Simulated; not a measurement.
Potential energy curve for Be₂, singlet.

Calculation: FIC NEVPT4(SD) on CASSCF(4,8)/def2-SVP, frozen core.

The batch members p0 to p20 hold the bond at 1.89, 2.03, 2.15, 2.27, 2.39, 2.42, 2.52, 2.59, 2.63, 2.75, 2.92, 3.10, 3.45, 3.76, 4.12, 4.49, 5.04, 5.54, 6.25, 6.78, 7.48 Å.

Input:

Input for the program:
```yaml
# input.yaml
basis:
  gaussian: { orbitals: def2-svp }
correlation:
  method: fic_nevpt4_sd
  electrons: outside_noble_gas
  active_space:
    shells:
      - { l: s, shell: 2, species: Be }
      - { l: p, shell: 2, species: Be }
    window: { electrons: 4, orbitals: 8 }
scf:
  omitted_lower_state_checks: [cluster_reference, increment]
batch:
  members: [p0.yaml, p1.yaml, p2.yaml, p3.yaml, p4.yaml, p5.yaml, p6.yaml, p7.yaml, p8.yaml, p9.yaml, p10.yaml, p11.yaml, p12.yaml, p13.yaml, p14.yaml, p15.yaml, p16.yaml, p17.yaml, p18.yaml, p19.yaml, p20.yaml]

# p10.yaml, one of the 21 members of this batch
crystal:
  periodic: [false, false, false]
  atoms:
    - { symbol: Be, position_ang: [0.0, 0.0, 0.0] }
    - { symbol: Be, position_ang: [0.0, 0.0, 2.92] }
total_charge: 0
magnetization:
  spin_polarized: false
```

Lines of the output on each member:

```
Member 0: Total energy: -793.42695854 eV, -29.1579029221 hartree
Member 0: Checks for a lower state left out: starts, cluster_reference, orbital_swaps, neighbouring_geometries, increment
Member 3: Total energy: -794.17231093 eV, -29.1852941175 hartree
Member 3: Checks for a lower state left out: starts, cluster_reference, orbital_swaps, neighbouring_geometries, increment
Member 2: Total energy: -794.04572486 eV, -29.1806421652 hartree
Member 2: Checks for a lower state left out: starts, cluster_reference, orbital_swaps, neighbouring_geometries, increment
Member 1: Total energy: -793.83572883 eV, -29.1729249535 hartree
Member 1: Checks for a lower state left out: starts, cluster_reference, orbital_swaps, neighbouring_geometries, increment
Member 4: Total energy: -794.24641345 eV, -29.1880173347 hartree
Member 4: Checks for a lower state left out: starts, cluster_reference, orbital_swaps, neighbouring_geometries, increment
Member 5: Total energy: -794.25943142 eV, -29.1884957365 hartree
Member 5: Checks for a lower state left out: starts, cluster_reference, orbital_swaps, neighbouring_geometries, increment
Member 6: Total energy: -794.29220254 eV, -29.1897000526 hartree
Member 6: Checks for a lower state left out: starts, cluster_reference, orbital_swaps, neighbouring_geometries, increment
Member 7: Total energy: -794.30829632 eV, -29.1902914884 hartree
Member 7: Checks for a lower state left out: starts, cluster_reference, orbital_swaps, neighbouring_geometries, increment
Member 10: Total energy: -794.35488505 eV, -29.1920035924 hartree
Member 10: Checks for a lower state left out: starts, cluster_reference, orbital_swaps, neighbouring_geometries, increment
Member 8: Total energy: -794.31583513 eV, -29.1905685346 hartree
Member 8: Checks for a lower state left out: starts, cluster_reference, orbital_swaps, neighbouring_geometries, increment
Member 9: Total energy: -794.33407471 eV, -29.1912388266 hartree
Member 9: Checks for a lower state left out: starts, cluster_reference, orbital_swaps, neighbouring_geometries, increment
Member 11: Total energy: -794.37531666 eV, -29.1927544404 hartree
Member 11: Checks for a lower state left out: starts, cluster_reference, orbital_swaps, neighbouring_geometries, increment
Member 12: Total energy: -794.41122441 eV, -29.1940740258 hartree
Member 12: Checks for a lower state left out: starts, cluster_reference, orbital_swaps, neighbouring_geometries, increment
Member 13: Total energy: -794.43448790 eV, -29.1949289434 hartree
Member 13: Checks for a lower state left out: starts, cluster_reference, orbital_swaps, neighbouring_geometries, increment
Member 16: Total energy: -794.46096044 eV, -29.1959017913 hartree
Member 16: Checks for a lower state left out: starts, cluster_reference, orbital_swaps, increment
Member 14: Total energy: -794.45049916 eV, -29.1955173464 hartree
Member 14: Checks for a lower state left out: starts, cluster_reference, orbital_swaps, increment
Member 15: Total energy: -794.45812070 eV, -29.1957974328 hartree
Member 15: Checks for a lower state left out: starts, cluster_reference, orbital_swaps, increment
Member 18: Total energy: -794.45871128 eV, -29.1958191360 hartree
Member 18: Checks for a lower state left out: starts, cluster_reference, orbital_swaps, increment
Member 17: Total energy: -794.46029896 eV, -29.1958774821 hartree
Member 17: Checks for a lower state left out: starts, cluster_reference, orbital_swaps, increment
Member 19: Total energy: -794.45793258 eV, -29.1957905194 hartree
Member 19: Checks for a lower state left out: starts, cluster_reference, orbital_swaps, increment
Member 20: Total energy: -794.45740594 eV, -29.1957711657 hartree
Member 20: Checks for a lower state left out: starts, cluster_reference, orbital_swaps, increment
```
